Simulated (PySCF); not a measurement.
Gas-phase reaction: AlCl + 2 H = AlH2Cl

Energies from PySCF, thermal terms from the rigid-rotor harmonic-oscillator model, ideal gas at 1 bar. † marks an energy on the PBE0/def2-TZVP geometry and frequencies; other levels use their own. MP2 freezes the core. 6-31G* has spherical d functions here. Open shells (unrestricted): H (multiplicity 2); the rest are closed-shell singlets. B3LYP is the form with VWN-RPA correlation. AlH2Cl: computed as isolated molecules; such fragments, hydroxides, amides, oligomers or adducts are transient or little studied in the gas. MP2 isn't extrapolated to the basis-set limit; its ΔH°(298 K) is -470.6 kJ in def2-SVP and -483.3 kJ in def2-TZVPP. The harmonic model lacks anharmonicity and excited electronic states, which grow with temperature; levels with a mode under 35 cm⁻¹ are left out.

```csv
level,"ΔE electronic, kJ","ΔH°(298 K), kJ","ΔS°(298 K), J/K","ΔG°(800 K), kJ"
B3LYP/def2-TZVP†,-522,-497,-204,-328
HF/6-31G*,-423,-396,-205,-226
MP2/def2-SVP†,-496,-471,-204,-302
MP2/def2-TZVPP†,-508,-483,-204,-314
PBE0/def2-QZVP†,-511,-486,-204,-317
PBE0/def2-SVP†,-511,-486,-204,-317
ωB97M-V/def2-TZVP†,-517,-492,-204,-323
ωB97X-V/def2-TZVP†,-535,-510,-204,-341
```
ΔH° is lowest at ωB97X-V/def2-TZVP† and highest at HF/6-31G*. No reference value is set beside these.
